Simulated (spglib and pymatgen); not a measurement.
# YbCu4Ni in F-43m

Space group F-43m (No. 216); a = 6.895 Å, b = 6.895 Å, c = 6.895 Å, α = 90.00°, β = 90.00°, γ = 90.00°

| atom | site | symmetry | x | y | z |
|---|---|---|---|---|---|
| Yb | 4a | -43m | 0.0000 | 0.0000 | 0.0000 |
| Cu | 16e | .3m | 0.3757 | 0.3757 | 0.3757 |
| Ni | 4d | -43m | 0.7500 | 0.7500 | 0.7500 |

Q: Describe the stacking of atomic layers parallel to (110) and the surface mesh of an ideal cut.

A: Surface mesh 4.875 Å × 6.895 Å, angle 90.0°, area 33.61 Å². The stacking repeats (up to a lateral shift) every 2.438 Å. Layers (atoms within 0.1 Å grouped), per mesh:

```
layer  height (Å)      atoms  gap to next (Å)
-----  ----------  ---------  ---------------
1            0.00  Cu2 Yb Ni             1.22
2            1.22        Cu2             1.22
```

The structure is the DFT-relaxed one (GGA, GGA+U or r2SCAN) of Materials Project entry mp-1077341. (spglib and pymatgen; tolerance 0.01 Å.)
